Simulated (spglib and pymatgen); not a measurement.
Tm₂Si₄Mo₃: monoclinic, a = 6.7976 Å, b = 6.8621 Å, c = 6.6741 Å, α = 90.00°, β = 108.78°, γ = 90.00°.

### Question
Give the spacings of the planes (301) and (-1 3 3) and the angle between them.

### Answer
d(301) = 1.857 Å, d(-1 3 3) = 1.595 Å, angle between normals 78.7°; both lie in the zone [-3 -10 9].

### Question
Give the spacings of the planes (2 -1 3) and (3 3 -2) and the angle between them.

### Answer
d(2 -1 3) = 1.511 Å, d(3 3 -2) = 1.555 Å, angle between normals 94.0°; both lie in the zone [-7 13 9].

### Question
Compute d for (302) and (-2 -1 3) and their interplanar angle.

### Answer
d(302) = 1.557 Å, d(-2 -1 3) = 2.007 Å, angle between normals 81.9°; both lie in the zone [2 -13 -3].

Structure: Materials Project mp-1188982, relaxed with DFT. (spglib and pymatgen; tolerance 0.01 Å.)
